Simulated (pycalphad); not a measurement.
Source of the numbers: pycalphad with the COST 507 light-alloy database (1999); pressure 1 atm. These are 1990s assessments: newer ones move some temperatures and phases. Amounts are mole fractions of atoms. Kinetics are ignored, which matters at the lower temperatures.

**Question.** Give the equilibrium state of Zn-2.32Al (at.%) at 407 °C.

**Answer.** liquid, fraction 0.513, with 3.5 Al at.%; hcp (Zn), fraction 0.487, with 1.1 Al at.%.

**Question.** Give the equilibrium state of Zn-2.32Al (at.%) at 47 °C.

**Answer.** hcp (Zn), fraction 0.977, with 0.03 Al at.%; fcc, fraction 0.023, with 99.19 Al at.%.
